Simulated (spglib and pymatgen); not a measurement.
**Tb5NiPb3 in P6₃/mcm**

Space group P6₃/mcm (No. 193); a = 9.142 Å, b = 9.142 Å, c = 6.740 Å, α = 90.00°, β = 90.00°, γ = 120.00°

```
atom  site  symmetry       x       y       z
----  ----  --------  ------  ------  ------
Tb      6g       m2m  0.2382  0.2382  0.7500
Tb      4d       3.2  0.3333  0.6667  0.0000
Ni      2b      -3.m  0.0000  0.0000  0.0000
Pb      6g       m2m  0.3992  0.3992  0.2500
```

Task: Decompose the zone-centre vibrations into irreducible representations and say which are IR or Raman active.

Result: Point group 6/mmm, 18 atoms in the primitive cell, 54 modes. Γ = 2A1g + 3A2g + B1g + 2B2g + 3E1g + 5E2g + 4A2u + 4B1u + 2B2u + 6E1u + 4E2u. Acoustic: A2u + E1u. IR active: 3A2u + 5E1u. Raman active: 2A1g + 3E1g + 5E2g. Silent: 3A2g + B1g + 2B2g + 4B1u + 2B2u + 4E2u. (Labels as in phonopy's character tables, standard setting.)

Task: State what symmetry allows for the dielectric, piezoelectric and elastic tensors.

Result: 
| Quantity | Result |
|---|---|
| Point group | 6/mmm |
| Centre of inversion | yes |
| Chiral (Sohncke) group | no |
| Spontaneous polarisation | forbidden |
| Dielectric tensor | 2 independent; non-zero ε11, ε22, ε33 |
| Piezoelectric tensor | all zero |
| Elastic tensor | 5 independent; non-zero C11, C12, C13, C22, C23, C33, C44, C55, C66 |

(Cartesian frame: a along x, b in the xy plane; Voigt indices.)

Structure: Materials Project mp-640444, relaxed with DFT. Worked out with spglib and pymatgen to 0.01 Å.
